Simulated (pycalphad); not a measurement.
All values are pycalphad results on the COST 507 light-alloy database (1999) (1 atm), not direct measurements. The data set is of 1999 and partly superseded. Amounts are mole fractions of atoms.

Problem. Give the equilibrium state of Mg-0.4567Li-5.45Al (wt.%) at 470 K.

Solution. HCP_A3, fraction 0.952, with 0.16 Li, 3.1 Al wt.%; ALMG_GAMMA, fraction 0.026, with no Li, 43.9 Al wt.%; ALLI, fraction 0.022, with 19.8 Li, 79.9 Al wt.%.

Problem. Give the equilibrium state of Mg-0.4567Li-5.45Al (wt.%) at 530 K.

Solution. 
```
T = 530.00 K, P = 101325 Pa, N = 1 mol of atoms
G = -20007 J/mol, H = 6313 J/mol, S = 49.66 J/(mol K)  (SER reference)
chemical potentials (J/mol): Mg -19426, Li -43345, Al -23543
phase             fraction      x(Mg)      x(Li)      x(Al)
HCP_A3              0.9965     0.9386     0.0142     0.0472
ALLI                0.0035     0.0051     0.4881     0.5068
```

Database names, with the compositions (at.%) that they take in these runs: ALLI: Al 51 Li 49 Mg 0; ALMG_GAMMA: Mg 59 Al 41. HCP_A3 is hcp. An entry "none" or "no" means that the model of the phase leaves that element out.
